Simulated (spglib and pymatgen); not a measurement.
Space group Cmcm (No. 63); a = 4.3462 Å, b = 18.5558 Å, c = 4.4268 Å, α = β = γ = 90.00°

```
atom  site  symmetry       x       y       z
----  ----  --------  ------  ------  ------
Dy      4c       m2m  0.0000  0.1157  0.2500
Co      4c       m2m  0.0000  0.3217  0.2500
Sn      4c       m2m  0.0000  0.7488  0.2500
Sn      4c       m2m  0.0000  0.4521  0.2500
```

In the conventional cell, repeated periodically, the Co atom at (0.0000, 0.3217, 0.2500) of the first cell is removed; no atom relaxes.

### Question
Give the symmetry of the changed crystal and its independent sites.

### Answer
Orthorhombic, point group mm2 (order 4, from 8), Pearson symbol oP15. Geometry alone; nothing is said of energy. Sites in one of the equivalent settings:

Space group Pmm2 (No. 25); a = 4.3462 Å, b = 4.4268 Å, c = 18.5558 Å, α = β = γ = 90.00°

```
atom  site  symmetry       x       y       z
----  ----  --------  ------  ------  ------
Dy      1d       mm2  0.5000  0.5000  0.3843
Dy      1a       mm2  0.0000  0.0000  0.1157
Co      1a       mm2  0.0000  0.0000  0.3217
Co      1d       mm2  0.5000  0.5000  0.1783
Sn      1b       mm2  0.0000  0.5000  0.2512
Sn      1c       mm2  0.5000  0.0000  0.2488
Sn      1a       mm2  0.0000  0.0000  0.4521
Sn      1d       mm2  0.5000  0.5000  0.0479
Dy      1b       mm2  0.0000  0.5000  0.8843
Dy      1c       mm2  0.5000  0.0000  0.6157
Co      1c       mm2  0.5000  0.0000  0.8217
Sn      1d       mm2  0.5000  0.5000  0.7512
Sn      1a       mm2  0.0000  0.0000  0.7488
Sn      1c       mm2  0.5000  0.0000  0.9521
Sn      1b       mm2  0.0000  0.5000  0.5479
```

The structure is the DFT-relaxed one (GGA, GGA+U or r2SCAN) of Materials Project entry mp-20579. Worked out with spglib and pymatgen to 0.01 Å.
